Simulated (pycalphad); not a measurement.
All values are pycalphad results on the COST 507 light-alloy database (1999) (1 atm), not direct measurements. The database dates from 1999; later assessments differ in places, in temperatures and in the compounds included. Not assessed as a whole: an extrapolation from subsystems, which can miss ternary compounds. Amounts are mole fractions of atoms. Diffusion is slow at the low end, where real alloys seldom reach equilibrium.

Question: Give the equilibrium state of Al-9.527Mg-12.85Fe-1.126Cu (wt.%) at 370 K.

Answer: 
```
T = 370.00 K, P = 101325 Pa, N = 1 mol of atoms
G = -19370 J/mol, H = -6952 J/mol, S = 33.56 J/(mol K)  (SER reference)
chemical potentials (J/mol): Al -10710, Mg -17801, Fe -123544, Cu -87260
phase             fraction      x(Al)      x(Mg)      x(Fe)      x(Cu)
FCC_A1              0.4463     0.9861     0.0139   7.57e-11   3.09e-09
AL13FE4             0.2817     0.7650       none     0.2350       none
ALMG_BETA           0.1441     0.6114     0.3886       none       none
TAU                 0.1279     0.5649     0.3952       none     0.0399
```

Question: Give the equilibrium state of Al-9.527Mg-12.85Fe-1.126Cu (wt.%) at 1250 K.

Answer: liquid, fraction 0.872, with 11.2 Mg, 8.1 Fe, 1.3 Cu wt.%; AL13FE4, fraction 0.128, with no Mg, 39.8 Fe, no Cu wt.%.

Database names, with the compositions (at.%) that they take in these runs: AL13FE4: Al 76 Fe 24; TAU: Al 54-56 Mg 40 Cu 4-6; ALMG_BETA: Al 61 Mg 39. FCC_A1 is fcc. An entry "none" or "no" means that the model of the phase leaves that element out.
